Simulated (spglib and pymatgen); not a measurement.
```cif
data_As8Ga2Na6Sr6
_chemical_formula_sum 'Na6 Sr6 Ga2 As8'
_space_group_name_H-M_alt 'P63mc'
_space_group_IT_number 186
_space_group_name_Hall 'P 6c -2c'
_cell_length_a 9.69216
_cell_length_b 9.69216
_cell_length_c 7.60142
_cell_angle_alpha 90.000
_cell_angle_beta 90.000
_cell_angle_gamma 120.000
loop_
_atom_site_label
_atom_site_type_symbol
_atom_site_symmetry_multiplicity
_atom_site_Wyckoff_symbol
_atom_site_fract_x
_atom_site_fract_y
_atom_site_fract_z
_atom_site_occupancy
Na1 Na 6 c 0.13645 0.27289 0.16973 1
Sr1 Sr 6 c 0.04422 0.52211 0.49885 1
Ga1 Ga 2 b 0.66667 0.33333 0.37332 1
As1 As 6 c 0.37774 0.18887 0.27807 1
As2 As 2 b 0.33333 0.66667 0.21785 1
```

What layers does a cut along (100) meet, and what is the surface unit cell?

Surface mesh 7.601 Å × 9.692 Å, angle 90.0°, area 73.67 Å². The stacking repeats (up to a lateral shift) every 8.394 Å. Layers (atoms within 0.1 Å grouped), per mesh:

```tsv
layer	height (Å)	atoms	gap to next (Å)
1	0.00	As	0.37
2	0.37	As Ga	0.51
3	0.88	Na	0.71
4	1.59	As2	0.44
5	2.03	Na2	0.77
6	2.80	Sr	0.74
7	3.54	Sr	0.77
8	4.32	Na2	0.44
9	4.76	As2	0.71
10	5.46	Na	0.51
11	5.97	As Ga	0.37
12	6.34	As	0.84
13	7.18	Sr2	0.37
14	7.55	Sr2	0.84
```

Structure: Materials Project mp-10097, relaxed with DFT. By spglib and pymatgen, symprec 0.01 Å.
